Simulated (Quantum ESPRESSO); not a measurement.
Quantum ESPRESSO run on GaAs (F-43m, 2 atoms in the cell): self-consistent single point

Method of the run: PBE, PSlibrary PAW (PBE, semicore) pseudopotentials (plane waves; Quantum ESPRESSO).

Input as run:

```fortran
&control
  calculation = 'scf'
  outdir = './tmp'
  pseudo_dir = './'
  tprnfor = .true.
  tstress = .true.
/
&system
  ibrav = 0
  nat = 2
  ntyp = 2
  ecutwfc = 70
  ecutrho = 490
  occupations = 'smearing'
  smearing = 'methfessel-paxton'
  degauss = 0.0147
/
&electrons
  conv_thr = 1.0e-11
/
ATOMIC_SPECIES
Ga    69.7230  Ga.pbe-dn-kjpaw_psl.1.0.0.UPF
As    74.9216  As.pbe-dn-kjpaw_psl.1.0.0.UPF
ATOMIC_POSITIONS angstrom
Ga    0.0000000000    0.0000000000    0.0000000000
As    1.4675895000    1.4675895000    1.4675895000
K_POINTS automatic
8 8 8  0 0 0
CELL_PARAMETERS angstrom
   0.0000000000     2.9351790000     2.9351790000
   2.9351790000     0.0000000000     2.9351790000
   2.9351790000     2.9351790000     0.0000000000
```

Output (repeated stretches shortened):

```
     file Ga.pbe-dn-kjpaw_psl.1.0.0.UPF: wavefunction(s)  4S renormalized
     file As.pbe-dn-kjpaw_psl.1.0.0.UPF: wavefunction(s)  4S 4P 3D renormalized
     Message from routine setup:
     using ibrav=0 with symmetry is DISCOURAGED, use correct ibrav instead
     G-vector sticks info
     --------------------
     sticks:   dense  smooth     PW     G-vecs:    dense   smooth      PW
     Sum        2077    1189    349                62487    26933    4285

     bravais-lattice index     =            0
     lattice parameter (alat)  =       7.8442  a.u.
     unit-cell volume          =     341.2954 (a.u.)^3
     number of atoms/cell      =            2
     number of atomic types    =            2
     number of electrons       =        28.00
     number of Kohn-Sham states=           18
     kinetic-energy cutoff     =      70.0000  Ry
     charge density cutoff     =     490.0000  Ry
     scf convergence threshold =      1.0E-11
     mixing beta               =       0.7000
     number of iterations used =            8  plain     mixing
     Exchange-correlation= SLA  PW   PBX  PBC
                           (   1   4   3   4   0   0   0)

     crystal axes: (cart. coord. in units of alat)
               a(1) = (   0.000000   0.707107   0.707107 )
               a(2) = (   0.707107   0.000000   0.707107 )
               a(3) = (   0.707107   0.707107   0.000000 )

     reciprocal axes: (cart. coord. in units 2 pi/alat)
               b(1) = ( -0.707107  0.707107  0.707107 )
               b(2) = (  0.707107 -0.707107  0.707107 )
               b(3) = (  0.707107  0.707107 -0.707107 )

     ./Ga.pbe-dn-kjpaw_psl.1.0.0.UPF
     Pseudo is Projector augmented-wave + core cor, Zval = 13.0
     Shape of augmentation charge: PSQ
     Using radial grid of 1205 points,  6 beta functions with:
     Q(r) pseudized with 0 coefficients

     ./As.pbe-dn-kjpaw_psl.1.0.0.UPF
     Pseudo is Projector augmented-wave + core cor, Zval = 15.0
     Shape of augmentation charge: PSQ
     Using radial grid of 1209 points,  6 beta functions with:
     Q(r) pseudized with 0 coefficients

     atomic species   valence    mass     pseudopotential
     Ga               13.00    69.72300     Ga( 1.00)
     As               15.00    74.92160     As( 1.00)

     24 Sym. Ops. (no inversion) found

   Cartesian axes

     site n.     atom                  positions (alat units)
         1        Ga     tau(   1) = (   0.0000000   0.0000000   0.0000000  )
         2        As     tau(   2) = (   0.3535534   0.3535534   0.3535534  )

     number of k points=    29  Methfessel-Paxton smearing, width (Ry)=  0.0147
                       cart. coord. in units 2pi/alat
        k(    1) = (   0.0000000   0.0000000   0.0000000), wk =   0.0039062
        k(    2) = (   0.0883883   0.0883883  -0.0883883), wk =   0.0312500
        k(    3) = (   0.1767767   0.1767767  -0.1767767), wk =   0.0312500
   [... 26 lines left out ...]

     Dense  grid:    62487 G-vectors     FFT dimensions: (  60,  60,  60)

     Smooth grid:    26933 G-vectors     FFT dimensions: (  45,  45,  45)

     Initial potential from superposition of free atoms

     starting charge      27.9969, renormalised to      28.0000

     Self-consistent Calculation

     iteration #  1     ecut=    70.00 Ry     beta= 0.70
     Davidson diagonalization with overlap
     ethr =  1.00E-02,  avg # of iterations =  3.6

     Threshold (ethr) on eigenvalues was too large:
     Diagonalizing with lowered threshold

     Davidson diagonalization with overlap
     ethr =  1.35E-04,  avg # of iterations =  7.5

     total energy              =    -634.73690341 Ry
     estimated scf accuracy    <       0.04462564 Ry

     iteration #  2     ecut=    70.00 Ry     beta= 0.70
     Davidson diagonalization with overlap
     ethr =  1.59E-04,  avg # of iterations =  2.1

     total energy              =    -634.74533089 Ry
     estimated scf accuracy    <       0.01029516 Ry

     iteration #  3     ecut=    70.00 Ry     beta= 0.70
     Davidson diagonalization with overlap
     ethr =  3.68E-05,  avg # of iterations =  4.7

     total energy              =    -634.74970667 Ry
     estimated scf accuracy    <       0.00140218 Ry

   [... 11 blocks of this kind left out ...]

     iteration # 15     ecut=    70.00 Ry     beta= 0.70
     Davidson diagonalization with overlap
     ethr =  3.10E-12,  avg # of iterations =  3.4

     total energy              =    -634.75022178 Ry
     estimated scf accuracy    <          1.8E-10 Ry

     iteration # 16     ecut=    70.00 Ry     beta= 0.70
     Davidson diagonalization with overlap
     ethr =  6.38E-13,  avg # of iterations =  5.3

     End of self-consistent calculation

          k = 0.0000 0.0000 0.0000 (  3383 PWs)   bands (ev):

   -28.6346 -28.6346 -28.6346 -28.6286 -28.6286  -8.2051  -8.2051  -8.2051
    -8.1508  -8.1508  -5.5597   6.1259   6.4175   6.4175   6.4175  10.1166
    10.1166  10.1166

          k = 0.0884 0.0884-0.0884 (  3398 PWs)   bands (ev):

   -28.6346 -28.6345 -28.6345 -28.6286 -28.6286  -8.2130  -8.2027  -8.2027
    -8.1509  -8.1509  -5.4060   4.3571   6.2205   6.2205   7.5075  10.4175
    10.4175  10.4183

   [... 27 blocks of this kind left out ...]

     the Fermi energy is     6.4036 ev

!    total energy              =    -634.75022178 Ry
     estimated scf accuracy    <          4.2E-12 Ry
     smearing contrib. (-TS)   =       0.00006173 Ry
     internal energy E=F+TS    =    -634.75028350 Ry

     The total energy is F=E-TS. E is the sum of the following terms:
     one-electron contribution =    -301.20641476 Ry
     hartree contribution      =     170.58327640 Ry
     xc contribution           =     -90.44172333 Ry
     ewald contribution        =    -191.03220218 Ry
     one-center paw contrib.   =    -222.65321963 Ry

     convergence has been achieved in  16 iterations

     Forces acting on atoms (cartesian axes, Ry/au):

     atom    1 type  1   force =    -0.00000000    0.00000000   -0.00000000
     atom    2 type  2   force =    -0.00000000   -0.00000000    0.00000000

     Total force =     0.000000     Total SCF correction =     0.000000

          total   stress  (Ry/bohr**3)                   (kbar)     P=      -33.81
  -0.00022981  -0.00000000   0.00000000          -33.81       -0.00        0.00
  -0.00000000  -0.00022981  -0.00000000           -0.00      -33.81       -0.00
   0.00000000  -0.00000000  -0.00022981            0.00       -0.00      -33.81

   JOB DONE.
```

The run converged in 16 iterations.

The starting cell comes from a database of computed structures (which also holds hypothetical and non-ambient phases and stackings), without a prior relaxation at this level. Its lattice was rescaled by a random factor within 2.5 % of one. With a pressure of about -3 GPa the cell is away from its equilibrium volume at this level. The run gives no clean gap (levels at the Fermi energy touch, overlap or are partly filled at this smearing), which alone does not show that the compound is a metal.

Cost on one core of a shared machine: roughly 70 s.
